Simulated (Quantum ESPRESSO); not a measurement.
Quantum ESPRESSO run on MgO (I4mm, 2 atoms in the cell): self-consistent single point.

Computed with PBE, SSSP 1.1.2 precision (PBE) pseudopotentials (plane waves; Quantum ESPRESSO 7.5).

```
CELL_PARAMETERS angstrom
      0.00000     2.09869     2.09869
      2.09869     0.00000     2.09869
      2.09869     2.09869     0.00000
ATOMIC_POSITIONS crystal
  Mg 0.01191 0.01191 0.98809
  O  0.50000 0.50000 0.50000
```

Reference input (self-consistent single point, DFT, PBE, plane waves, SSSP 1.1.2 precision (PBE) pseudopotentials): ecutwfc = 65 Ry; ecutrho = 520 Ry; occupations = smearing; smearing = fermi-dirac; degauss = 0.00147 Ry; potentials = {Mg: mg_pbe_v1.4.uspp.F.UPF, O: O.pbe-n-kjpaw_psl.0.1.UPF}; K_POINTS = automatic 8 8 8 0 0 0; conv_thr = 1e-08 Ry; mixing_beta = 0.3. This run's input differs from it in these lines:

```diff
@@ -9,5 +9,3 @@
 &SYSTEM
-    ibrav = 7,
-    celldm(1) = 5.6086859543,
-    celldm(3) = 1.414213562373,
+    ibrav = 0,
     nat = 2,
@@ -28,6 +26,10 @@
 ATOMIC_POSITIONS {angstrom}
-Mg    0.0353546825   -0.0353546825    0.0000000000
-O     0.0000000000   -2.9679887902    2.0986850000
+Mg    0.0000000000    0.0000000000    0.0499990714
+O     2.0986850000    2.0986850000    2.0986850000
 K_POINTS {automatic}
-8 8 8  0 0 0
+9 9 9  1 1 1
+CELL_PARAMETERS {angstrom}
+   0.0000000000     2.0986850000     2.0986850000
+   2.0986850000     0.0000000000     2.0986850000
+   2.0986850000     2.0986850000     0.0000000000
```

Output, abridged:

```
     Self-consistent Calculation

     iteration #  1     ecut=    65.00 Ry     beta= 0.30

     total energy              =    -167.20768663 Ry
     estimated scf accuracy    <       0.37271443 Ry

     iteration #  2     ecut=    65.00 Ry     beta= 0.30

     total energy              =    -167.24091264 Ry
     estimated scf accuracy    <       0.03661147 Ry

     iteration #  3     ecut=    65.00 Ry     beta= 0.30

     total energy              =    -167.24014030 Ry
     estimated scf accuracy    <       0.00963527 Ry

   [... 3 blocks of this kind left out ...]

     iteration #  7     ecut=    65.00 Ry     beta= 0.30

     total energy              =    -167.24110051 Ry
     estimated scf accuracy    <       0.00000328 Ry

     iteration #  8     ecut=    65.00 Ry     beta= 0.30
     End of self-consistent calculation

     Number of k-points >= 100: set verbosity='high' to print the bands.

     the Fermi energy is    10.0564 ev

!    total energy              =    -167.24110242 Ry
     estimated scf accuracy    <          9.7E-09 Ry
     smearing contrib. (-TS)   =       0.00000000 Ry
     internal energy E=F+TS    =    -167.24110242 Ry

     convergence has been achieved in   8 iterations

     Forces acting on atoms (cartesian axes, Ry/au):

     atom    1 type  1   force =     0.00000000    0.00000000   -0.01146942
     atom    2 type  2   force =     0.00000000    0.00000000    0.01146942

     Total force =     0.016220     Total SCF correction =     0.000277

          total   stress  (Ry/bohr**3)                   (kbar)     P=       63.63
   0.00041128   0.00000000  -0.00000000           60.50        0.00       -0.00
   0.00000000   0.00041128  -0.00000000            0.00       60.50       -0.00
  -0.00000000  -0.00000000   0.00047505           -0.00       -0.00       69.88

   JOB DONE.
```

The run converged in 8 iterations. Against the reference run the free energy hardly moves (within 1 meV/atom), the pressure moves little (6.42 to 6.36 GPa), the largest force moves little (0.293 to 0.295 eV/Å) and the gap on the mesh goes from 4.839 to 5.075 eV.

The starting cell has typed, rounded lattice constants, without a prior relaxation at this level. Its lattice was rescaled by up to half a per cent. One atom was moved a little off its site on purpose. The shifted mesh does not hold Γ, so a gap read on it misses any band edge there.

Cost on one core of a shared machine: roughly 40 s.
